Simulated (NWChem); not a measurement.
CH3BO3; SMILES O=CB(O)O

```xyz
8

O     -0.0013    -1.9099     0.0000
C     -0.7160    -0.9280     0.0000
B     -0.0088     0.5183     0.0000
O      1.3409     0.5118     0.0000
O     -0.7473     1.6475     0.0000
H     -1.8304    -1.0504     0.0000
H      1.6361    -0.4135     0.0000
H     -0.2048     2.4451     0.0000
```
Atoms are numbered in this order, from 1.

All runs: NWChem. All runs use the structure optimised with PBE0/def2-SVP. Level SCAN/def2-SVP: energy and gradient on several grids; changes count from the extra-fine grid, which is no exact limit either.

```json
[
 {"grid": "xcoarse", "size of the energy change (μHa)": "8000", "largest change of a gradient component (μHa/bohr)": "5000", "time, medium = 1 (rough)": "about 1"},
 {"grid": "coarse", "size of the energy change (μHa)": "20000", "largest change of a gradient component (μHa/bohr)": "3000", "time, medium = 1 (rough)": "about 1"},
 {"grid": "medium", "size of the energy change (μHa)": "8000", "largest change of a gradient component (μHa/bohr)": "2000", "time, medium = 1 (rough)": "about 1"},
 {"grid": "fine", "size of the energy change (μHa)": "70", "largest change of a gradient component (μHa/bohr)": "900", "time, medium = 1 (rough)": "about 1"},
 {"grid": "xfine", "size of the energy change (μHa)": "< 10", "largest change of a gradient component (μHa/bohr)": "< 30", "time, medium = 1 (rough)": "2"}
]
```
